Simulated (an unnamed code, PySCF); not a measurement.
Reaction (SMILES): C=C(Cl)Cl + 2 C (CH4) -> C=C (C2H4) [ethene] + 2 CCl (CH3Cl) [chloromethane]
Each molecule is optimised on its own at B3LYP-D3(BJ)/def2-TZVP (unnamed code). Unstable Hartree-Fock reference: C=C(Cl)Cl.

Quantity: bond separation energy (enthalpy at 298 K, with B3LYP-D3(BJ) rigid-rotor harmonic-oscillator terms from PySCF), in kJ/mol. Cores are frozen in the correlated levels unless marked. No spin-orbit coupling. No relativistic terms. CBS(X,Y): correlation extrapolated as X^-3; Hartree-Fock from the larger set.

CCSD(T)/CBS(cc-pV(T+d)Z,cc-pV(Q+d)Z) (unnamed code) gives 30.8 kJ/mol.

Problem. Another calculation gave 32.3 kJ/mol. Which level was it?
A. HF/def2-TZVPD (PySCF)
B. B97M-V/def2-TZVPD (unnamed code)
C. LC-wPBE/def2-TZVPD (unnamed code)
D. SVWN5/def2-TZVPD (unnamed code)

Solution. C, LC-wPBE/def2-TZVPD (unnamed code). The others give 44.7 (B97M-V), -0.4 (HF), 57.7 (SVWN5) kJ/mol.
